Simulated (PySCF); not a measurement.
Gas-phase reaction: 4 B(CH₃)₃ ⇌ 2 B₂H₆ + 3 C₄H₈ (trans-2-butene)

Computed with PySCF and rigid-rotor harmonic-oscillator thermochemistry at 1 bar. † marks an energy on the PBE0/def2-TZVP geometry and frequencies; other levels use their own. 6-31G* has spherical d functions here. All species are closed-shell singlets. B3LYP is the form with VWN-RPA correlation.

```
level               ΔH°(298 K), kJ
------------------  --------------
B3LYP/def2-TZVP†               ___
BLYP/def2-TZVP†                ___
HF/6-31G*                      ___
PBE0/def2-SVP†                 ___
PBE0/def2-TZVP                 515
r2SCAN/def2-TZVP†              528
LDA/def2-TZVP†                 500
ωB97M-V/def2-TZVP†             533
```

What belongs in the gaps?


- B3LYP/def2-TZVP†, ΔH°(298 K), kJ: 495
- BLYP/def2-TZVP†, ΔH°(298 K), kJ: 463
- HF/6-31G*, ΔH°(298 K), kJ: 567
- PBE0/def2-SVP†, ΔH°(298 K), kJ: 534
